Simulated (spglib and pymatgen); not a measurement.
A powder of TlCl is cubic.

Simulated powder pattern, Fe Kα, λ = 1.93735 Å (kinematic, ideal powder, no thermal factors, no anomalous dispersion; the 18 strongest lines at most, above 1 %, up to 2θ = 90°):

```
2θ (°)  I/Imax (%)
------  ----------
30.21           90
35.02          100
50.36           74
59.86           47
62.82           26
73.99           13
81.95           21
84.56           37
```

Q: What lattice and cell parameters give these lines?

A: With 1/d² = (h² + k² + l²)/a², the values of sin²θ stand in the ratios 3 : 4 : 8 : 11 : 12 : 16 : 19 : 20. Centring F, a = 6.439 Å, b = 6.439 Å, c = 6.439 Å, α = 90.00°, β = 90.00°, γ = 90.00°. Lines: 30.21° (111), 35.02° (200), 50.36° (220), 59.86° (311), 62.82° (222), 73.99° (400), 81.95° (331), 84.56° (420). The structure behind the pattern has space group Fm-3m (No. 225); the lines alone need not fix it.

The structure is the DFT-relaxed one (GGA, GGA+U or r2SCAN) of Materials Project entry mp-569639. Worked out with spglib and pymatgen to 0.01 Å.
